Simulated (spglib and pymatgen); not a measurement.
Total pair distribution g(r) of the ideal crystal, all pairs weighted alike, broadened by a Gaussian of σ = 0.08 Å:

(r (Å), g(r)): (2.4, 0.00); (2.5, 0.16); (2.6, 1.55); (2.7, 3.11); (2.8, 1.31); (2.9, 0.12); (3.0, 0.00); (3.1, 0.00); (3.2, 0.00); (3.3, 0.14); (3.4, 1.46); (3.5, 4.46); (3.6, 5.32); (3.7, 2.69); (3.8, 0.84); (3.9, 0.14); (4.0, 0.10); (4.1, 0.31); (4.2, 0.27); (4.3, 0.43); (4.4, 0.96); (4.5, 1.01); (4.6, 0.89); (4.7, 1.17); (4.8, 1.12); (4.9, 0.29); (5.0, 0.02); (5.1, 0.05); (5.2, 0.34); (5.3, 0.83); (5.4, 1.32); (5.5, 1.80); (5.6, 2.61); (5.7, 2.12); (5.8, 0.75); (5.9, 0.35); (6.0, 1.14)

Which structure gives this pair distribution?
(A) K2ZnI4, P2₁/m (No. 11), a = 7.8400 Å, b = 8.2181 Å, c = 9.6842 Å, α = γ = 90.00°, β = 108.29°
(B) K2ZnTe2, Ibam (No. 72), a = 7.2870 Å, b = 14.0933 Å, c = 6.9508 Å, α = β = γ = 90.00°
(C) K2Te2Pd, Immm (No. 71), a = 4.0132 Å, b = 7.9545 Å, c = 10.3016 Å, α = β = γ = 90.00°
(D) K4ZnP2, R-3m, hexagonal axes (No. 166), a = b = 5.6362 Å, c = 26.0891 Å, α = β = 90.00°, γ = 120.00°

B, K2ZnTe2, Ibam (No. 72), a = 7.2870 Å, b = 14.0933 Å, c = 6.9508 Å, α = β = γ = 90.00°

Other candidates: K2ZnI4, DFT-relaxed, Materials Project mp-1211403; K4ZnP2, DFT-relaxed, Materials Project mp-11719; K2Te2Pd, DFT-relaxed, Materials Project mp-1206350.

Coordinates from mp-12535 of the Materials Project (computed, not measured). Worked out with spglib and pymatgen to 0.01 Å.
